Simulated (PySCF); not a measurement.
Gas-phase reaction: SnH₂ + 2 C₂H₂ (acetylene) + 3 H₂ ⇌ Sn(CH₃)₄

Energies from PySCF, thermal terms from the rigid-rotor harmonic-oscillator model, ideal gas at 1 bar. † marks an energy on the PBE0/def2-TZVP geometry and frequencies; other levels use their own. MP2 and CCSD(T) freeze the core. All species are closed-shell singlets. Sn: scalar-relativistic def2 core potential, no spin-orbit coupling. SnH₂: computed as isolated molecules; such fragments, hydroxides, amides, oligomers or adducts are transient or little studied in the gas. MP2 isn't extrapolated to the basis-set limit; its ΔH°(298 K) is -728.3 kJ in def2-SVP and -747.7 kJ in def2-TZVPP. CCSD(T) isn't extrapolated to the basis-set limit. The harmonic model lacks anharmonicity and excited electronic states, which grow with temperature; levels with a mode under 35 cm⁻¹ are left out. Internal rotation in Sn(CH₃)₄ is treated as a harmonic vibration of one conformer, which makes the entropy rough.

ΔH° and ΔS° at 298 K: BLYP/def2-TZVP† -588 kJ, -610 J/K; CCSD(T)/def2-SVP† -699 kJ, -610 J/K; HF/def2-TZVP† -648 kJ, -610 J/K; MP2/def2-TZVPP† -748 kJ, -610 J/K; PBE/def2-SVP -752 kJ, -607 J/K.

Q: With the heat capacities included, give log10 K (1 bar) at 1000, 1400, 1600, 2000, 2500 K from BLYP/def2-TZVP†, CCSD(T)/def2-SVP†, HF/def2-TZVP†, MP2/def2-TZVPP†, PBE/def2-SVP.

A: 
| T (K) | BLYP/def2-TZVP† | CCSD(T)/def2-SVP† | HF/def2-TZVP† | MP2/def2-TZVPP† | PBE/def2-SVP |
|---|---|---|---|---|---|
| 1000 | -1.9 | 3.9 | 1.3 | 6.5 | 7.0 |
| 1400 | -10.7 | -6.5 | -8.4 | -4.7 | -4.2 |
| 1600 | -13.4 | -9.7 | -11.4 | -8.1 | -7.7 |
| 2000 | -17.0 | -14.1 | -15.5 | -12.9 | -12.4 |
| 2500 | -19.9 | -17.5 | -18.6 | -16.5 | -16.1 |
